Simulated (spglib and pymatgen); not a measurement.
**CsGd$_{2}$Ag$_{3}$Se$_{5}$: one structure**

```
CELL_PARAMETERS angstrom
      2.16152    -7.75117     0.00000
      2.16152     7.75117     0.00000
      0.00000     0.00000    17.68202
ATOMIC_POSITIONS crystal
  Cs 0.56229 0.43771 0.25000
  Cs 0.43771 0.56229 0.75000
  Gd 0.69287 0.30713 0.90471
  Gd 0.30713 0.69287 0.09529
  Gd 0.30713 0.69287 0.40471
  Gd 0.69287 0.30713 0.59529
  Ag 0.84479 0.15521 0.25000
  Ag 0.15521 0.84479 0.75000
  Ag 0.91773 0.08227 0.96008
  Ag 0.08227 0.91773 0.03992
  Ag 0.08227 0.91773 0.46008
  Ag 0.91773 0.08227 0.53992
  Se 0.93178 0.06822 0.38370
  Se 0.06822 0.93178 0.61630
  Se 0.06822 0.93178 0.88370
  Se 0.93178 0.06822 0.11630
  Se 0.24928 0.75072 0.25000
  Se 0.75072 0.24928 0.75000
  Se 0.68016 0.31984 0.43105
  Se 0.31984 0.68016 0.56895
  Se 0.31984 0.68016 0.93105
  Se 0.68016 0.31984 0.06895
```

Problem. Give the reciprocal lattice vectors (with 2π) and the volume of the Brillouin zone.

Solution. rows in 1/Å:
```
 1.4534  -0.4053   0.0000
 1.4534   0.4053   0.0000
 0.0000   0.0000   0.3553
```

Zone volume 0.4187 Å⁻³.

Problem. How many irreducible k-points remain of a Γ-centred 8×8×2 mesh, with time reversal?

Solution. 42 of 128.

The structure is the DFT-relaxed one (GGA, GGA+U or r2SCAN) of Materials Project entry mp-1191228. Worked out with spglib and pymatgen to 0.01 Å.
